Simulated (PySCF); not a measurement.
Gas-phase reaction: BHCl2 + 2 BH2 = 2 HCl + 3 BH

Method: PySCF energies plus ideal-gas RRHO corrections (1 bar). S°(298 K) at PBE0/def2-TZVP differs from the NASA 1993 table for BH2 (+14 J/mol/K); whether the harmonic model or the table's entry is off was not settled. † marks an energy on the PBE0/def2-TZVP geometry and frequencies. CCSD(T) freezes the core. Open shells (unrestricted): BH2 (multiplicity 2); the rest are closed-shell singlets. CCSD(T) isn't extrapolated to the basis-set limit; its ΔH°(298 K) is 756.0 kJ in def2-SVP and 723.7 kJ in def2-TZVPP. The harmonic model lacks anharmonicity and excited electronic states, which grow with temperature; levels with a mode under 35 cm⁻¹ are left out.

ΔH° and ΔS° at 298 K: BLYP/def2-TZVP† 787 kJ, 233 J/K; CCSD(T)/def2-SVP† 756 kJ, 233 J/K; M06-2X/def2-TZVP† 811 kJ, 233 J/K.

**Question.** With the heat capacities included, give log10 K (1 bar) at 500, 600, 1000, 1800, 2500 K from BLYP/def2-TZVP†, CCSD(T)/def2-SVP†, M06-2X/def2-TZVP†.

**Answer.** 
| T (K) | BLYP/def2-TZVP† | CCSD(T)/def2-SVP† | M06-2X/def2-TZVP† |
|---|---|---|---|
| 500 | -69.9 | -66.7 | -72.4 |
| 600 | -56.2 | -53.5 | -58.2 |
| 1000 | -28.6 | -27.0 | -29.8 |
| 1800 | -10.3 | -9.4 | -11.0 |
| 2500 | -3.9 | -3.3 | -4.4 |
